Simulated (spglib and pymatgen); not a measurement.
A powder of AlNi₆Ge is tetragonal.

Simulated powder pattern, Ag Kα, λ = 0.560885 Å (kinematic, ideal powder, no thermal factors, no anomalous dispersion; the 18 strongest lines at most, above 1 %, up to 2θ = 30°):

```
2θ (°)  I/Imax (%)
------  ----------
4.55           4.4
9.12           1.0
10.20          3.0
13.70          1.8
15.83          100
18.30           49
18.86          1.2
25.99           31
```

Question: Index the lines and give the lattice centring and cell parameters.

Answer: Centring P, a = 3.5277 Å, b = 3.5277 Å, c = 7.0576 Å, α = 90.00°, β = 90.00°, γ = 90.00°. Lines: 4.55° (001), 9.12° (100)+(002), 10.20° (101), 13.70° (111)+(003), 15.83° (112), 18.30° (200)+(004), 18.86° (113)+(201), 25.99° (204)+(220). The structure behind the pattern has space group P4/mmm (No. 123); the lines alone need not fix it.

Structure: Materials Project mp-1228832, relaxed with DFT. By spglib and pymatgen, symprec 0.01 Å.
